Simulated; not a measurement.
# Screening in KSrBiWO6 (F-43m)

How strongly does KSrBiWO6 (F-43m) screen? Routes: perturbation theory, a sum over states and the RPA step of G0W0.

Calculated with an electronic-structure code; linear response on PBE, plane waves, PAW.

### Step 1. The starting structure

The structure is cubic, space group F-43m (No. 216). Conventional cell: a = 8.545 Å, b = 8.545 Å, c = 8.545 Å, α = 90.00°, β = 90.00°, γ = 90.00°. K has 12 O at 3.03 Å nearest. Sr has 12 O at 3.03 Å nearest. Nearest to Bi lie 6 O at 2.34 Å. Nearest to W lie 6 O at 1.94 Å. Nearest to O lie 1 W at 1.94 Å and 1 Bi at 2.34 Å and 2 K at 3.03 Å and 2 Sr at 3.03 Å. Farther neighbours and most contacts between anions are not listed.

As a file:

```cif
data_structure
_symmetry_space_group_name_H-M 'F-43m'
_symmetry_Int_Tables_number 216
_cell_length_a 8.5448
_cell_length_b 8.5448
_cell_length_c 8.5448
_cell_angle_alpha 90.000
_cell_angle_beta 90.000
_cell_angle_gamma 90.000
_cell_volume 623.89
loop_
_atom_site_label
_atom_site_type_symbol
_atom_site_symmetry_multiplicity
_atom_site_Wyckoff_symbol
_atom_site_fract_x
_atom_site_fract_y
_atom_site_fract_z
_atom_site_occupancy
K1 K 4 d 0.25000 0.25000 0.75000 1
Sr1 Sr 4 c 0.25000 0.25000 0.25000 1
Bi1 Bi 4 a 0.00000 0.00000 0.00000 1
W1 W 4 b 0.50000 0.00000 0.00000 1
O1 O 24 f 0.27352 0.00000 0.00000 1
```

The cell is the Materials Project's (PBE, PBE+U or r2SCAN) relaxed one; the ions were relaxed with PBE or PBE+U in the database cell. Spin-orbit coupling is left out unless a step names it.

### Step 2. Response to a homogeneous field

ε∞ sets how strongly the crystal screens. Perturbation theory gives it with local fields and without a sum over empty bands.

This step: dielectric response by perturbation theory, PBE, plane waves, PAW; PAW set soft_1.

Input file input.yaml:

```yaml
crystal:
  lattice:
    - [0.0, 4.27241772, 4.27241772]
    - [4.27241772, 0.0, 4.27241772]
    - [4.27241772, 4.27241772, 0.0]
  atoms:
    - { symbol: K, position: [0.25, 0.25, 0.25] }
    - { symbol: Sr, position: [0.75, 0.75, 0.75] }
    - { symbol: Bi, position: [0.0, 0.0, 0.0] }
    - { symbol: W, position: [0.5, 0.5, 0.5] }
    - { symbol: O, position: [0.7264775472, 0.2735224528, 0.2735224528] }
    - { symbol: O, position: [0.2735224528, 0.7264775472, 0.7264775472] }
    - { symbol: O, position: [0.7264775472, 0.7264775472, 0.2735224528] }
    - { symbol: O, position: [0.2735224528, 0.2735224528, 0.7264775472] }
    - { symbol: O, position: [0.2735224528, 0.7264775472, 0.2735224528] }
    - { symbol: O, position: [0.7264775472, 0.2735224528, 0.7264775472] }
kpoints:
  mp_grid: { grid: [4, 4, 4] }
hamiltonian:
  xc: pbe
  pseudopotentials: { kind: paw, paw: { folder: soft_1 } }
scf:
  occupations: { method: fixed }
dielectric: {}
```

Command:

```console
dft run input.yaml --threads 2 --pin off --max-ram 92160MiB --backend cuda --events-out ev --progress --plain --runs-dir out --devices 1 --max-vram 13GiB
```

Numbers of over 12 decimals in the logs are rounded to 6 here.

The log of the run:

```text
GPUs: using 1 of 1 available (devices: 1).
Engine: dft, x86_64-unknown-linux-gnu
Pseudopotentials: kind: paw
Pseudopotential: K, paw, valence charge 9, recommended cutoff 420 eV (normal), soft_1/K.paw
Pseudopotential: Sr, paw, valence charge 10, recommended cutoff 420 eV (normal), soft_1/Sr.paw
Pseudopotential: Bi, paw, valence charge 15, recommended cutoff 420 eV (normal), soft_1/Bi.paw
Pseudopotential: W, paw, valence charge 14, recommended cutoff 420 eV (normal), soft_1/W.paw
Pseudopotential: O, paw, valence charge 6, recommended cutoff 420 eV (normal), soft_1/O.paw
Functional definition: PBE
  parameter kappa = 0.804
  parameter beta = 0.066725
  exchange = pbe_x(kappa = kappa, mu = beta*pi^2/3)
  correlation = pbe_c(beta = beta)
device memory: the entry about to start is reckoned to put 2.7 GiB on a device that reports 48.9 GiB free (of which the cap on the GPU budget leaves the run 13.0 GiB)
GPU FFT provider: cuFFT
GPU libraries: cuBLAS 13.8.2, cuFFT 12.4.0, cuSOLVER 12.3.4
Crystal: 10 atoms, lattice volume = 155.974 Å³
Basis set: ecut = 420 eV, 3071 PW (Γ), exchange–correlation on 90×90×90 points (8 copies of the dense FFT grid, shifted against one another)
Bands: 52, of which v1, the nominal top of the filled ones, is band 42 counted from 1 (41 counted from 0)
Symmetry: 24 space group operations
k-points: 18 of 64 (irreducible under 4 space group operations, time reversal used)
Non-local potential: K, projectors of the file, l = 0: 3, l = 1: 2, l = 2: 2
Non-local potential: Sr, projectors of the file, l = 0: 3, l = 1: 2, l = 2: 2
Non-local potential: Bi, projectors of the file, l = 0: 2, l = 1: 2, l = 2: 2, l = 3: 1
Non-local potential: W, projectors of the file, l = 0: 3, l = 1: 2, l = 2: 2, l = 3: 1
Non-local potential: O, projectors of the file, l = 0: 2, l = 1: 2, l = 2: 1
PAW form: soft (Blöchl's): semilocal exchange-correlation on the pseudo side does not see the compensation charge
PAW one-centre angular grid: K, 110 points (default); XC on 64 Gauss nodes
PAW one-centre angular grid: Sr, 110 points (default); XC on 64 Gauss nodes
PAW one-centre angular grid: Bi, 590 points (default); XC on 64 Gauss nodes
PAW one-centre angular grid: W, 590 points (default); XC on 64 Gauss nodes
PAW one-centre angular grid: O, 110 points (default); XC on 64 Gauss nodes
Initial density: superposition of atomic densities (chi_scale 0.1, normalization cell, long waves kept (reshape's long-wave potential 0.02 eV rms))
Initial wavefunctions: pseudopotential atomic-orbital guess
GPU buffer pool allocated for 91125 grid points (all kernels)
GPU transforms: local potential and band sums: pruned to the plane-wave sphere, on 45×45×45
Functional: x = pbe(κ = 0.804, μ = 0.219515), c = pbe(β = 0.066725)
SCF iter   1: F=—  HF=-31281.519696 eV  |F-HF|=—  |Δ(HF+E_count)|=         —  Δρ=7.11e-2  dr2=1.51e1  ethr=3.10e-3  ⟨swp⟩=6.6  Hψ=3586  notcnv=0  defer=95
preconditioner: auto → Resta (q_TF=auto, 2.461 Å⁻¹)  ε∞=3.8  [insulator: Δε(μ)=2.799 eV  Ē_g=15.203 eV  n_scr=50 (ndim 8)  ℏωp=25.2 eV  f_vac=0.000  ε∞_Penn≈3.8]
SCF iter   2: F=—  HF=-31277.848790 eV  |F-HF|=—  |Δ(HF+E_count)|=    3.67e0  Δρ=3.26e-2  dr2=1.54e0  ethr=3.10e-3  ⟨swp⟩=4.1  Hψ=2085  notcnv=0  defer=129
SCF iter   3: F=—  HF=-31277.508985 eV  |F-HF|=—  |Δ(HF+E_count)|=   3.40e-1  Δρ=1.47e-2  dr2=4.24e-1  ethr=1.83e-3  ⟨swp⟩=2.8  Hψ=1639  notcnv=0  defer=130
SCF iter   4: F=—  HF=-31277.448033 eV  |F-HF|=—  |Δ(HF+E_count)|=   6.10e-2  Δρ=6.41e-3  dr2=6.38e-2  ethr=5.05e-4  ⟨swp⟩=2.2  Hψ=1623  notcnv=0  defer=129
SCF iter   5: F=—  HF=-31277.449511 eV  |F-HF|=—  |Δ(HF+E_count)|=   1.48e-3  Δρ=1.75e-3  dr2=4.93e-3  ethr=7.59e-5  ⟨swp⟩=2.9  Hψ=1418  notcnv=0  defer=135
SCF iter   6: F=—  HF=-31277.451228 eV  |F-HF|=—  |Δ(HF+E_count)|=   1.72e-3  Δρ=5.89e-4  dr2=1.04e-3  ethr=5.87e-6  ⟨swp⟩=3.0  Hψ=1646  notcnv=0  defer=135
SCF iter   7: F=—  HF=-31277.450967 eV  |F-HF|=—  |Δ(HF+E_count)|=   2.62e-4  Δρ=1.84e-4  dr2=8.78e-5  ethr=1.23e-6  ⟨swp⟩=2.0  Hψ=1267  notcnv=0  defer=135
SCF iter   8: F=—  HF=-31277.450911 eV  |F-HF|=—  |Δ(HF+E_count)|=   5.53e-5  Δρ=8.93e-5  dr2=2.16e-5  ethr=1.05e-7  ⟨swp⟩=2.6  Hψ=1350  notcnv=0  defer=123
SCF iter   9: F=—  HF=-31277.450905 eV  |F-HF|=—  |Δ(HF+E_count)|=   6.10e-6  Δρ=7.06e-6  dr2=1.48e-7  ethr=2.57e-8  ⟨swp⟩=2.1  Hψ=1219  notcnv=0  defer=112
SCF iter  10: F=—  HF=-31277.451048 eV  |F-HF|=—  |Δ(HF+E_count)|=   1.42e-4  Δρ=1.58e-6  dr2=6.71e-9  ethr=1.76e-10  ⟨swp⟩=2.1  Hψ=1640  notcnv=0  defer=92
SCF iter  11: F=—  HF=-31277.451048 eV  |F-HF|=—  |Δ(HF+E_count)|=  3.86e-10  Δρ=2.83e-7  dr2=2.61e-10  ethr=7.98e-12  ⟨swp⟩=2.6  Hψ=1741  notcnv=0  defer=92
SCF iter  12: F=-31277.451048 eV  HF=-31277.451048 eV  |F-HF|=7.28e-12  |Δ(HF+E_count)|=  3.64e-12  Δρ=1.51e-7  dr2=2.70e-11  ethr=1.00e-12  ⟨swp⟩=13.5  Hψ=3992  notcnv=0
SCF 1 converged in 12 iterations: F = -31277.451048 eV  dr2 = 2.70e-11
  greatest PAW one-centre occupation: 1.000 electrons in one spin orbital (limit 2), on the W atom at site 3 (counted from 0), in its partial waves of l = 0
the response reads at least the filled bands of the reference SCF and the lowest empty band at each k-point, and that SCF's band table does not vouch for those bands. The notice of the band table in this run's record says why
device memory: the entry about to start is reckoned to put 1.1 GiB on a device that reports 50.4 GiB free (of which the cap on the GPU budget leaves the run 13.0 GiB)
NSCF: frozen V_eff on 1 k-points
device memory: the entry about to start is reckoned to put 0.1 GiB (of the 0.2 GiB reckoned in all, the device holds 0.1 GiB already) on a device that reports 50.4 GiB free (of which the cap on the GPU budget leaves the run 13.0 GiB)
device memory: the entry about to start is reckoned to put 1.7 GiB (of the 1.7 GiB reckoned in all, the device holds 0.1 GiB already) on a device that reports 50.4 GiB free (of which the cap on the GPU budget leaves the run 12.9 GiB)
DFPT response loops at Γ: preconditioner auto → Resta (q_TF=auto, 2.461 Å⁻¹)  ε∞=5.5 (no band partly filled); β = 1.00, the filter's whole step (`scf.mixing.beta` (0.50) is not read by the response loops at its default; to damp them type it under 1.00, their step now; it binds the ground state too); Broyden in place of MSR1
── the response to a field inside a basis, on 6×6×6 k-points: an SCF that follows is theirs, and a resumed run solves both again ──
device memory: the entry about to start is reckoned to put 0.5 GiB on a device that reports 48.9 GiB free (of which the cap on the GPU budget leaves the run 12.9 GiB)
GPU FFT provider: cuFFT
GPU libraries: cuBLAS 13.8.2, cuFFT 12.4.0, cuSOLVER 12.3.4
Bands: 43, of which v1, the nominal top of the filled ones, is band 42 counted from 1 (41 counted from 0)
k-points: 28 of 216 (irreducible under 6 space group operations, time reversal used)
Initial density: handed on by an earlier stage of this run
Initial wavefunctions: pseudopotential atomic-orbital guess (no wavefunctions were taken with the density)
GPU buffer pool allocated for 91125 grid points (all kernels)
GPU transforms: band sums: pruned to the plane-wave sphere, on 45×45×45
Eigensolver: Dense (28 Hₖ)
SCF iter   1: F=—  HF=-31277.180369 eV  |F-HF|=—  |Δ(HF+E_count)|=         —  Δρ=4.90e-4  dr2=1.08e-4  ethr=1.00e-1
preconditioner: auto → Resta (q_TF=auto, 2.461 Å⁻¹)  ε∞=5.1  [insulator: Δε(μ)=2.116 eV  Ē_g=12.491 eV  n_scr=50 (ndim 8)  ℏωp=25.2 eV  f_vac=0.026  ε∞_Penn≈5.1]
SCF iter   2: F=—  HF=-31277.180450 eV  |F-HF|=—  |Δ(HF+E_count)|=   8.11e-5  Δρ=2.68e-4  dr2=4.07e-5  ethr=1.29e-7
SCF iter   3: F=—  HF=-31277.180491 eV  |F-HF|=—  |Δ(HF+E_count)|=   4.09e-5  Δρ=9.93e-5  dr2=1.18e-5  ethr=4.85e-8
SCF iter   4: F=—  HF=-31277.180490 eV  |F-HF|=—  |Δ(HF+E_count)|=   1.67e-6  Δρ=1.86e-5  dr2=6.70e-7  ethr=1.40e-8
SCF iter   5: F=-31277.180490 eV  HF=-31277.180490 eV  |F-HF|=1.47e-8  |Δ(HF+E_count)|=   3.68e-7  Δρ=4.82e-6  dr2=7.24e-8  ethr=7.98e-10
SCF 1 converged in 5 iterations: F = -31277.180490 eV  dr2 = 7.24e-8
device memory: the entry about to start is reckoned to put 0.1 GiB (of the 0.2 GiB reckoned in all, the device holds 0.1 GiB already) on a device that reports 48.0 GiB free (of which the cap on the GPU budget leaves the run 12.9 GiB)
device memory: the entry about to start is reckoned to put 2.5 GiB on a device that reports 47.9 GiB free (of which the cap on the GPU budget leaves the run 12.7 GiB)
DFPT response loops at Γ: preconditioner auto → Resta (q_TF=auto, 2.461 Å⁻¹)  ε∞=5.3 (no band partly filled); β = 1.00, the filter's whole step (`scf.mixing.beta` (0.50) is not read by the response loops at its default; to damp them type it under 1.00, their step now; it binds the ground state too); Broyden in place of MSR1
SCF converged after 12 iterations
Free energy (F): -31277.451048 eV
Harris-Foulkes:  -31277.451048 eV  (|F-HF|=7.28e-12)
Internal energy: -31277.451048 eV  (E = F + TS)
E sigma→0 (E₀):  -31277.451048 eV
Fermi energy:    8.550881 eV
--- Per-component energies (eV) ---
  E_band       = -530.806652
  E_kinetic    = 2159.991230
  E_local      = -5783.474970  (includes V_loc(G=0)·N_el)
  E_nonlocal   = 943.414127
  E_hartree    = 2079.867406
  E_xc         = -1160.916943
  E_vxc        = -1232.393829  (∫ρ·V_xc dr)
  E_paw        = -23682.609345  (= ΣΔE_a)
  E_vpaw       = -778.082770  (= ΣTr[D̂ρ^β])
  E_aug_tail   = 0.004832  (compensation charges beyond the density's cutoff)
  E_ewald      = -5833.727384
  E_smearing   = -0.000000  (= −TS)
  E_closure    = 0.000000  (closes the sum)
  Σ components = -31277.451048   (vs F -31277.451048, Δ=0.00e0)
--- Band table (eV; the first three rows and the last of 18) ---
  k-point 0: bands = [... 38 lower, 6.7914, 7.6687, 7.6687, 7.6687, 10.9413, 10.9413, 10.9413, 12.5853, ... 6 higher]
  k-point 1: bands = [... 38 lower, 7.4221, 7.4221, 7.5588, 7.8577, 10.7856, 11.0454, 11.0454, 12.5595, ... 6 higher]
  k-point 2: bands = [... 38 lower, 7.0982, 7.0982, 7.4129, 8.5509, 10.5374, 11.0345, 11.0345, 12.5573, ... 6 higher]
  k-point 17: bands = [... 38 lower, 6.9461, 7.2872, 7.3684, 7.6058, 11.0975, 11.1263, 11.6771, 12.4992, ... 6 higher]
--- Dielectric response (ions clamped): 3 representative field directions + reference, inside a basis on a mesh of 216 k-points (Σ response iterations 15) ---
  ε∞ (high-frequency dielectric tensor):
        5.628608    -0.000000     0.000000
       -0.000000     5.628608     0.000000
        0.000000     0.000000     5.628608
  Born effective charges Z* (e; rows j = field, columns β = displacement):
    site 0:
         1.20477   -0.00000    0.00000
         0.00000    1.20477    0.00000
         0.00000    0.00000    1.20477
    site 1:
         2.65492   -0.00000    0.00000
         0.00000    2.65492    0.00000
         0.00000    0.00000    2.65492
    site 2:
         6.05428   -0.00000    0.00000
         0.00000    6.05428    0.00000
         0.00000    0.00000    6.05428
    site 3:
         9.15697   -0.00000   -0.00000
         0.00000    9.15697    0.00000
        -0.00000    0.00000    9.15697
    site 4:
        -6.64730   -0.00000   -0.00000
        -0.00000   -1.44408    0.12255
        -0.00000    0.12255   -1.44408
    site 5:
        -6.64730   -0.00000    0.00000
         0.00000   -1.44408   -0.12255
         0.00000   -0.12255   -1.44408
    site 6:
        -1.44408   -0.12255    0.00000
        -0.12255   -1.44408   -0.00000
         0.00000   -0.00000   -6.64730
    site 7:
        -1.44408    0.12255    0.00000
         0.12255   -1.44408   -0.00000
        -0.00000   -0.00000   -6.64730
    site 8:
        -1.44408    0.00000    0.12255
         0.00000   -6.64730   -0.00000
         0.12255   -0.00000   -1.44408
    site 9:
        -1.44408   -0.00000   -0.12255
        -0.00000   -6.64730   -0.00000
        -0.12255   -0.00000   -1.44408
  Z* charge neutrality: 1.036e-2 e pre-enforcement
  solved inside a basis spanned on kpoints, on 6×6×6 k-points, its susceptibility summed on 8×8×8: ε∞ is read to err by 2.7e-2, Z* by 3.7e-2 e (field_mesh: kpoints solves on kpoints); Z* is corrected for what the basis lacks
```

It took 44 s on 1 × NVIDIA H100 80GB HBM3 (shared by 6 runs) with 2 threads of AMD EPYC 7R13 (Zen 3), shared host; peak memory 1.9 GiB; 55 s of CPU time.

Numbers from this step:

```
stated error of ε∞ : 0.027
```

One over ε∞ averages 0.18, somewhat under the quarter of exact exchange in PBE0.

High-frequency dielectric tensor:

```
5.63 0.00 0.00
0.00 5.63 0.00
0.00 0.00 5.63
```

Born effective charge (e), principal values of the symmetric part by kind of site:

| atom | atoms with these values | low | middle | high | mean |
| --- | --- | --- | --- | --- | --- |
| K1 | 1 | 1.20 | 1.20 | 1.20 | 1.20 |
| Sr2 | 1 | 2.65 | 2.65 | 2.65 | 2.65 |
| Bi3 | 1 | 6.05 | 6.05 | 6.05 | 6.05 |
| W4 | 1 | 9.16 | 9.16 | 9.16 | 9.16 |
| O5 | 6 | -6.65 | -1.57 | -1.32 | -3.18 |

In full for Bi3:

```
6.05 0.00 0.00
0.00 6.05 0.00
0.00 0.00 6.05
```

### Step 3. Independent-particle spectrum

The independent-particle spectrum shows where the oscillator strength lies, before excitons and local fields.

This step: independent-particle optics on PBE, plane waves, PAW; PAW set soft_1.

input.yaml, as its differences from that of step 2:

```diff
@@ -17,3 +17,3 @@
 kpoints:
-  mp_grid: { grid: [4, 4, 4] }
+  mp_grid: { grid: [6, 6, 6] }
 hamiltonian:
@@ -23,2 +23,4 @@
   occupations: { method: fixed }
-dielectric: {}
+  n_extra_bands: 106
+output:
+  optics: { e_range: [0, 25], de: 0.1, sigma: 0.2 }
```

The log of the run:

```text
[...]
GPUs: using 1 of 1 available (devices: 1).
[...]
GPU FFT provider: cuFFT
GPU libraries: cuBLAS 13.8.2, cuFFT 12.4.0, cuSOLVER 12.3.4
Crystal: 10 atoms, lattice volume = 155.974 Å³
Basis set: ecut = 420 eV, 3071 PW (Γ)
Bands: 148, of which v1, the nominal top of the filled ones, is band 42 counted from 1 (41 counted from 0)
Symmetry: 24 space group operations
[...]
k-points: 16 of 216 (time reversal used)
[...]
GPU buffer pool allocated for 91125 grid points (all kernels)
[...]
SCF iter   1: F=—  HF=-31281.526742 eV  |F-HF|=—  |Δ(HF+E_count)|=         —  Δρ=7.13e-2  dr2=1.50e1  ethr=3.10e-3  ⟨swp⟩=4.4  Hψ=8641  notcnv=0  defer=1617
[...]
SCF iter  12: F=-31277.452598 eV  HF=-31277.452598 eV  |F-HF|=3.64e-12  |Δ(HF+E_count)|=  6.55e-11  Δρ=4.30e-8  dr2=2.34e-12  ethr=1.00e-12  ⟨swp⟩=14.8  Hψ=21208  notcnv=0
SCF 1 converged in 12 iterations: F = -31277.452598 eV  dr2 = 2.34e-12
[...]
Optics k sum: 0 of 16 k-points
Optics k sum: 1 of 16 k-points
[...]
Optics k sum: 16 of 16 k-points
[...]
SCF converged after 12 iterations
Free energy (F): -31277.452598 eV
[...]
Internal energy: -31277.452598 eV  (E = F + TS)
E sigma→0 (E₀):  -31277.452598 eV
Fermi energy:    8.550629 eV
[...]
--- Band table (eV; the first three rows and the last of 16) ---
  k-point 0: bands = [... 38 lower, 6.7911, 7.6684, 7.6684, 7.6684, 10.9415, 10.9415, 10.9415, 12.5853, ... 102 higher]
  k-point 1: bands = [... 38 lower, 7.4559, 7.5498, 7.5498, 7.6163, 10.8750, 11.0077, 11.0077, 12.5561, ... 102 higher]
  k-point 2: bands = [... 38 lower, 7.2770, 7.2770, 7.4926, 8.2100, 10.6752, 11.0546, 11.0546, 12.5553, ... 102 higher]
  k-point 15: bands = [... 38 lower, 6.9411, 7.1535, 7.3444, 7.4883, 10.9202, 11.3558, 11.6776, 12.7602, ... 102 higher]
```

Run time: 38 s. Hardware: 1 × NVIDIA H100 80GB HBM3 (shared by 6 runs) with 2 threads; peak memory 1.9 GiB; 41 s of CPU time.

Numbers from this step:

```
ε∞ without local fields (xx, yy, zz)                                   : 5.949, 5.949, 5.949
electrons in the f-sum (xx, yy, zz)                                    : 66.60, 66.60, 66.60
bands in the explicit sum (the static value is completed to all bands) : 148
```

The sum gives ε∞ = 5.95 without local fields.

Independent particles, no local fields, Gaussian width 0.2 eV. The ε₂, xx=yy=zz by photon energy; read off at these points:

photon energy (eV), ε₂, xx=yy=zz and a bar:
```
     1.50        0.0 
     2.00        0.1 
     2.50        0.6 #
     3.00        1.2 ##
     3.50        1.7 ###
     4.00        9.2 #################
     4.30       16.0 ##############################
     4.50       12.4 #######################
     5.00        8.0 ###############
     5.50        5.0 #########
     6.00        2.9 ######
     6.50        2.7 #####
     7.00        4.7 #########
     7.50        3.2 ######
     8.00        2.8 #####
     8.50        2.5 #####
     9.00        1.7 ###
     9.50        2.3 ####
    10.00        2.5 #####
    10.50        2.2 ####
    11.00        1.7 ###
    11.50        1.4 ###
    12.00        1.3 ##
    12.50        2.0 ####
    13.00        1.2 ##
    13.50        1.0 ##
    14.00        1.3 ##
    14.50        1.8 ###
    15.00        1.4 ###
    15.50        1.1 ##
    16.00        1.2 ##
    16.50        1.4 ###
    17.00        1.1 ##
    17.50        0.9 ##
    18.00        1.1 ##
    18.50        1.0 ##
    19.00        1.1 ##
    19.50        1.3 ##
    20.00        1.3 ##
    20.50        1.7 ###
    21.00        2.0 ####
    21.50        2.3 ####
    21.70        2.6 #####
    22.00        2.0 ####
    22.50        2.2 ####
    23.00        2.0 ####
    23.50        1.9 ####
    24.00        0.8 ##
    24.50        0.6 #
    25.00        0.6 #
```

(Continued in part 2 of 2.)

[Paths, hosts, dates, memory and timing lines, banners, echoed tables and standing remarks are left out of the program output.]

[Logs are printed without paths, hosts, clocks, repeated set-up lines and the standing remarks that a program may print on its own settings, such as how far it seeks lower states.]

[Runs of the session that timed out or met a known fault of the program may be left out.]

[Cells called generated may have been cut or substituted from an entry of the Crystallography Open Database or the Materials Project.]

[Hosts, paths, dates, database ids (printed as entryN), source tags and the programs' standing remarks are cut or masked in the printed files.]
